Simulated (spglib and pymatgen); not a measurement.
# ScNi$_{4}$Au: one structure

```yaml
crystal:
  lattice:
    - [0.00000, 3.38424, 3.38424]
    - [3.38424, 0.00000, 3.38424]
    - [3.38424, 3.38424, 0.00000]
  atoms:
    - { symbol: Sc, position: [0.25000, 0.25000, 0.25000] }
    - { symbol: Ni, position: [0.87460, 0.37620, 0.87460] }
    - { symbol: Ni, position: [0.87460, 0.87460, 0.37620] }
    - { symbol: Ni, position: [0.87460, 0.87460, 0.87460] }
    - { symbol: Ni, position: [0.37620, 0.87460, 0.87460] }
    - { symbol: Au, position: [0.50000, 0.50000, 0.50000] }
```

**Question.** Give the reciprocal lattice vectors (with 2π) and the volume of the Brillouin zone.

**Answer.** rows in 1/Å:
```
-0.9283   0.9283   0.9283
 0.9283  -0.9283   0.9283
 0.9283   0.9283  -0.9283
```

Zone volume 3.200 Å⁻³.

**Question.** Reduce the Γ-centred 9×9×9 Monkhorst–Pack mesh by symmetry and time reversal: how many points are left?

**Answer.** 35 of 729.

The structure is the DFT-relaxed one (GGA, GGA+U or r2SCAN) of Materials Project entry mp-1072255. Analysis: spglib and pymatgen, 0.01 Å.
